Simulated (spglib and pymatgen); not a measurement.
A powder of Yb(SiPd)2 is tetragonal.

Simulated powder pattern, Cu Kα, λ = 1.54184 Å (kinematic, ideal powder, no thermal factors, no anomalous dispersion; the 18 strongest lines at most, above 1 %, up to 2θ = 90°):

```json
[
 {"2θ (°)": "22.92", "I/Imax (%)": "31"},
 {"2θ (°)": "34.67", "I/Imax (%)": "29"},
 {"2θ (°)": "35.17", "I/Imax (%)": "100"},
 {"2θ (°)": "36.61", "I/Imax (%)": "16"},
 {"2θ (°)": "42.82", "I/Imax (%)": "37"},
 {"2θ (°)": "49.11", "I/Imax (%)": "9.1"},
 {"2θ (°)": "51.31", "I/Imax (%)": "11"},
 {"2θ (°)": "56.22", "I/Imax (%)": "15"},
 {"2θ (°)": "57.57", "I/Imax (%)": "17"},
 {"2θ (°)": "62.16", "I/Imax (%)": "12"},
 {"2θ (°)": "64.98", "I/Imax (%)": "15"},
 {"2θ (°)": "68.98", "I/Imax (%)": "8.7"},
 {"2θ (°)": "73.17", "I/Imax (%)": "3.4"},
 {"2θ (°)": "73.47", "I/Imax (%)": "22"},
 {"2θ (°)": "74.35", "I/Imax (%)": "7.8"},
 {"2θ (°)": "77.82", "I/Imax (%)": "3.1"},
 {"2θ (°)": "84.71", "I/Imax (%)": "2.6"},
 {"2θ (°)": "88.68", "I/Imax (%)": "4.3"}
]
```

**Question.** Assign Miller indices and find the cell.

**Answer.** Centring I, a = 4.2240 Å, b = 4.2240 Å, c = 9.8191 Å, α = 90.00°, β = 90.00°, γ = 90.00°. Lines: 22.92° (101), 34.67° (103), 35.17° (112), 36.61° (004), 42.82° (200), 49.11° (211), 51.31° (105), 56.22° (213), 57.57° (204), 62.16° (220), 64.98° (116), 68.98° (215), 73.17° (303), 73.47° (312), 74.35° (224), 77.82° (008), 84.71° (305), 88.68° (323). The structure behind the pattern has space group I4/mmm (No. 139); the lines alone need not fix it.

Coordinates from mp-4633 of the Materials Project (computed, not measured). By spglib and pymatgen, symprec 0.01 Å.
